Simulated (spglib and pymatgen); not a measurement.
**LiDyGe in P-62m**

```cif
data_Dy3Ge3Li3
_chemical_formula_sum 'Li3 Dy3 Ge3'
_space_group_name_H-M_alt 'P-62m'
_space_group_IT_number 189
_space_group_name_Hall 'P -6 -2'
_cell_length_a 7.04103
_cell_length_b 7.04103
_cell_length_c 4.22829
_cell_angle_alpha 90.000
_cell_angle_beta 90.000
_cell_angle_gamma 120.000
loop_
_atom_site_label
_atom_site_type_symbol
_atom_site_symmetry_multiplicity
_atom_site_Wyckoff_symbol
_atom_site_fract_x
_atom_site_fract_y
_atom_site_fract_z
_atom_site_occupancy
Li1 Li 3 g 0.76650 0.76650 0.50000 1
Dy1 Dy 3 f 0.00000 0.57648 0.00000 1
Ge1 Ge 1 a 0.00000 0.00000 0.00000 1
Ge2 Ge 2 d 0.33333 0.66667 0.50000 1
```

Question: What layers does a cut along (001) meet, and what is the surface unit cell?

Answer: Surface mesh 7.041 Å × 7.041 Å, angle 120.0°, area 42.93 Å². The stacking repeats (up to a lateral shift) every 4.228 Å. Layers (atoms within 0.1 Å grouped), per mesh:

```json
[
 {"layer": "1", "height (Å)": "0.00", "atoms": "Ge2 Li3", "gap to next (Å)": "2.11"},
 {"layer": "2", "height (Å)": "2.11", "atoms": "Dy3 Ge", "gap to next (Å)": "2.11"}
]
```

Structure: Materials Project mp-1079394, relaxed with DFT. By spglib and pymatgen, symprec 0.01 Å.
